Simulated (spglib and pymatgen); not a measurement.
Cs$_{3}$H(SeO$_{4}$)$_{2}$ in P2₁/m

Space group P2₁/m (No. 11); a = 8.7289 Å, b = 6.5020 Å, c = 11.0560 Å, α = 90.00°, β = 111.80°, γ = 90.00°

| atom | site | symmetry | x | y | z |
|---|---|---|---|---|---|
| Cs | 2e | m | 0.0026 | 0.2500 | 0.7374 |
| Cs | 2e | m | 0.3862 | 0.2500 | 0.5517 |
| Cs | 2e | m | 0.3963 | 0.7500 | 0.0519 |
| H | 2e | m | 0.0019 | 0.2500 | 0.2252 |
| Se | 2e | m | 0.7659 | 0.2500 | 0.3211 |
| Se | 2e | m | 0.2372 | 0.2500 | 0.1761 |
| O | 4f | 1 | 0.6878 | 0.0378 | 0.2340 |
| O | 2e | m | 0.0267 | 0.7500 | 0.6470 |
| O | 2e | m | 0.7327 | 0.2500 | 0.4604 |
| O | 4f | 1 | 0.3048 | 0.0370 | 0.2624 |
| O | 2e | m | 0.0201 | 0.2500 | 0.1360 |
| O | 2e | m | 0.2582 | 0.2500 | 0.0336 |

Task: Decompose the zone-centre vibrations into irreducible representations and say which are IR or Raman active.

Result: Point group 2/m, 28 atoms in the primitive cell, 84 modes. Γ = 26Ag + 16Bg + 16Au + 26Bu. Acoustic: Au + 2Bu. IR active: 15Au + 24Bu. Raman active: 26Ag + 16Bg. Silent: none. (Labels as in phonopy's character tables, standard setting.)

Coordinates from mp-1181702 of the Materials Project (computed, not measured). Analysis: spglib and pymatgen, 0.01 Å.
